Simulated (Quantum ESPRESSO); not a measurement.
# Several settings converged on SrTe (I4mm, 2 atoms in the cell)

```
CELL_PARAMETERS angstrom
      0.00000     3.33999     3.33999
      3.33999     0.00000     3.33999
      3.33999     3.33999     0.00000
ATOMIC_POSITIONS crystal
  Sr 0.00749 0.00749 0.99251
  Te 0.50000 0.50000 0.50000
```

Base method: PBE, PSlibrary PAW (PBE) pseudopotentials (plane waves; Quantum ESPRESSO).

Base settings: ecutwfc = 45 Ry; ecutrho = 315 Ry; occupations = smearing; smearing = fermi-dirac; degauss = 0.0036749 Ry; potentials = {Sr: Sr.pbe-spn-kjpaw_psl.1.0.0.UPF, Te: Te.pbe-n-kjpaw_psl.1.0.0.UPF}; K_POINTS = automatic 3 3 3 0 0 0; conv_thr = 1e-10 Ry; mixing_beta = 0.3.

The count of work is k-points × plane waves × bands × iterations; it is no time. Core times come from one kind of shared machine, to one figure; runs under 30 s give none.

**The cutoff for other potential files**

Level: DFT, PBE, plane waves, PseudoDojo standard norm-conserving (PBE) pseudopotentials.

In this ladder: ecutrho = default; pseudopotentials = {Sr: Sr.upf, Te: Te.upf}.

The second cell is the first with its lattice scaled by 0.98.

The mesh stays at the base's, so the ladder's end is converged at best in this setting alone.

Only quantities that move along the ladder and can be compared are tabulated.

| ecutwfc | free energy less the last step's (meV/atom) | energy of the compressed cell less the first (meV/atom) | pressure (GPa) | gap on the mesh (eV) | count of work / last |
|---|---|---|---|---|---|
| 38 Ry | 12473.75 | 195.36 | -226.20 | 2.071 | 0.13 |
| 47 Ry | 2275.10 | 89.51 | -65.24 | 2.017 | 0.16 |
| 59 Ry | 103.01 | 28.57 | -4.62 | 2.003 | 0.22 |
| 72 Ry | 1.73 | 28.78 | 0.90 | 2.001 | 0.28 |
| 85 Ry | 1.15 | 28.77 | 0.91 | 2.001 | 0.38 |
| 102 Ry | 0.85 | 28.78 | 0.91 | 2.002 | 0.51 |
| 128 Ry | 0.35 | 28.77 | 0.92 | 2.002 | 0.65 |
| 170 Ry | 0.00 | 28.76 | 0.92 | 2.002 | 1.0 |

Coarsest ecutwfc that holds the gap on the mesh within 0.02 eV of the last step, with all finer ones: 47 Ry, at 0.16 of the last step's count of work; the step before is off by 0.070 eV.

Coarsest ecutwfc that holds the pressure within 0.1 GPa of the last step, with all finer ones: 72 Ry, at 0.28 of the last step's count of work; the step before is off by 5.5 GPa.

Coarsest ecutwfc that holds the energy of the compressed cell less the first within 0.5 meV/atom of the last step, with all finer ones: 59 Ry, at 0.22 of the last step's count of work; the step before is off by 61 meV/atom.

The energy difference between the two cells stays within 1 meV/atom of the last step's from 59 Ry on, the total only from 102 Ry on: much of the error is common to both cells and cancels.

At the lowest cutoff the pressure lies 227 GPa under the last step's, the usual sign of Pulay stress in an incomplete plane-wave basis.

**The cutoff for other potential files**

Level: DFT, PBE, plane waves, SSSP 1.1.2 precision (PBE) pseudopotentials.

In this ladder: pseudopotentials = {Sr: Sr_pbe_v1.uspp.F.UPF, Te: Te_pbe_v1.uspp.F.UPF}. Moved along: ecutrho.

The mesh stays at the base's, so the ladder's end is converged at best in this setting alone.

Only quantities that move along the ladder and can be compared are tabulated.

```tsv
ecutwfc	free energy less the last step's (meV/atom)	pressure (GPa)	count of work / last	core time / last (rough)
22 Ry	8.81	0.72	0.074	–
28 Ry	3.47	0.96	0.11	–
35 Ry	1.78	0.94	0.15	–
42 Ry	0.48	0.96	0.19	–
50 Ry	0.29	0.96	0.25	0.3
60 Ry	0.19	0.96	0.36	0.6
75 Ry	0.05	0.96	0.50	0.8
100 Ry	0.00	0.96	1.0	1
```

Coarsest ecutwfc that holds the free energy within 5 meV/atom of the last step, with all finer ones: 28 Ry, at 0.11 of the last step's count of work; the step before is off by 8.8 meV/atom.

Coarsest ecutwfc that holds the pressure within 0.1 GPa of the last step, with all finer ones: 28 Ry, at 0.11 of the last step's count of work; the step before is off by 0.24 GPa.

**The relaxed cell against the cutoff**

On SrTe (Fm-3m, 2 atoms in the cell): atoms on their sites.

In this ladder: calculation = vc-relax; tprnfor = default; tstress = default. Moved along: ecutrho.

The mesh stays at the base's, so the ladder's end is converged at best in this setting alone.

Only quantities that move along the ladder and can be compared are tabulated.

```csv
ecutwfc,relaxed volume (Å³/atom),relaxation steps,core time / last (rough)
22 Ry,35.561,4,0.2
27 Ry,37.249,1,0.2
31 Ry,37.839,4,0.4
38 Ry,38.260,4,0.4
45 Ry,38.285,4,0.6
54 Ry,38.241,4,0.7
68 Ry,38.285,4,1.0
90 Ry,38.285,4,1
```

Coarsest ecutwfc that holds the relaxed volume within 0.191 Å³/atom of the last step, with all finer ones: 38 Ry, at about 0.4 of the last step's time; the step before is off by 0.45 Å³/atom.

At the lowest cutoff the cell relaxes to a volume 7.1 % smaller than at the highest.

On the base run: the starting cell has typed, rounded lattice constants, without a prior relaxation at this level. Its lattice was rescaled by up to half a per cent. One atom was moved a little off its site on purpose. Spin-orbit coupling is off.
